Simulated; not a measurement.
## Quick settings and what they miss: Ge2Sb2Te5 (P1, 9 atoms in the cell)

Self-consistent single point.

```xyz
9
Lattice="4.2648 0.0000 0.0000 -2.1324 3.6935 0.0000 0.0000 0.0000 17.9991" Properties=species:S:1:pos:R:3 pbc="T T T"
Ge    -0.0484     0.0054     5.9431
Ge     0.0260     0.0301    11.9631
Sb    -0.0382     2.4359     1.9847
Sb     2.1178     1.2181    15.9999
Te     0.0091    -0.0221     0.0403
Te    -0.0246     2.4433    14.2684
Te     2.1187     1.1861     3.7842
Te     0.0563     2.5178     7.3486
Te     2.1806     1.2657    10.6641
```

Computed with LDA (PW92), PAW files made with PBE (plane waves).

Base settings: basis.ecutwfc = 30.9 Ry; kpoints.mp_grid.grid = 5 5 1; hamiltonian.xc = lda; hamiltonian.pseudopotentials = {kind: paw} (the program's default PAW files); scf.occupations.method = gaussian; scf.occupations.width = 0.01 Ry.

Tight run (finer mesh or higher cutoff; not a proven limit): basis.ecutwfc: 30.9 Ry → 43.4 Ry; kpoints.mp_grid.grid: 5 5 1 → 7 7 2; scf.convergence.dr2_threshold: default (1e-07 eV) → 1e-09 eV. It gave pressure -2.99 GPa; largest force (vector length) 0.495 eV/Å.

Quick runs, as changes from the base:
- A: the base itself
- B: basis.ecutwfc: 30.9 Ry → 18.4 Ry; kpoints.mp_grid.grid: 5 5 1 → 1 1 1

Energies are extrapolated to zero smearing width, which holds to low order in the width alone.

The count of work is k-points × plane waves × bands × iterations; it is no time. 

Pressures in the table are the program's without its Pulay estimate, at a fixed set of plane waves; the tight run's value above holds the estimate.

The starting cell comes from a database of computed structures (which also holds hypothetical and non-ambient phases and stackings), without a prior relaxation at this level. Its atoms were displaced at random from the sites of space group no. 164. In the base run, with a pressure of about -3 GPa the cell is away from its equilibrium volume at this level. A gap is left out here, as mesh or smearing make it unsure.

| run | energy less tight (meV/atom) | pressure less tight (GPa) | largest miss in a force vector (eV/Å) | count of work / tight |
|---|---|---|---|---|
| A | -5.4 | -0.18 | 0.090 | 0.13 |
| B | 4336.6 | 10.39 | 2.820 | 0.0084 |

Among the runs at the tight run's level, the energy misses run from 5.4 to 4336.6 meV/atom.

Left out of this page: 4 runs of the series outside the window shown, repeating another row's setting, or not comparable.

Keys are those of the program.
